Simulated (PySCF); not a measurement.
Gas-phase reaction: 2 CH₃SiH + SiH₃ → c-Si₃H₆ + C₂H₅

Computed with PySCF and rigid-rotor harmonic-oscillator thermochemistry at 1 bar. S°(298 K) at PBE0/def2-TZVP differs from the NASA 1993 table for C₂H₅ (+9 J/mol/K); whether the harmonic model or the table's entry is off was not settled. † marks an energy on the PBE0/def2-TZVP geometry and frequencies; other levels use their own. CCSD(T) freezes the core. 6-31G* has spherical d functions here. Open shells (unrestricted): SiH₃ (multiplicity 2), C₂H₅ (multiplicity 2); the rest are closed-shell singlets. CH₃SiH, c-Si₃H₆: computed as isolated molecules; such fragments, hydroxides, amides, oligomers or adducts are transient or little studied in the gas. CCSD(T) isn't extrapolated to the basis-set limit; its ΔH°(298 K) is -214.7 kJ in def2-SVP and -223.0 kJ in def2-TZVPP. The harmonic model lacks anharmonicity and excited electronic states, which grow with temperature; levels with a mode under 35 cm⁻¹ are left out. Internal rotation in CH₃SiH, C₂H₅ is treated as a harmonic vibration of one conformer, which makes the entropy rough.

ΔH° and ΔS° at 298 K: CCSD(T)/def2-SVP† -215 kJ, -175 J/K; CCSD(T)/def2-TZVPP† -223 kJ, -175 J/K; HF/6-31G* -203 kJ, -181 J/K; PBE0/def2-SVP† -273 kJ, -175 J/K; LDA/def2-TZVP† -294 kJ, -175 J/K.

Problem. With the heat capacities included, give log10 K (1 bar) at 500, 600, 1800, 2000, 2500 K from CCSD(T)/def2-SVP†, CCSD(T)/def2-TZVPP†, HF/6-31G*, PBE0/def2-SVP†, LDA/def2-TZVP†.

Solution. 
```tsv
T (K)	CCSD(T)/def2-SVP†	CCSD(T)/def2-TZVPP†	HF/6-31G*	PBE0/def2-SVP†	LDA/def2-TZVP†
500	13.3	14.2	11.7	19.4	21.6
600	9.6	10.3	8.3	14.7	16.5
1800	-2.3	-2.0	-3.0	-0.6	0.0
2000	-2.8	-2.6	-3.5	-1.3	-0.8
2500	-3.8	-3.6	-4.4	-2.6	-2.1
```
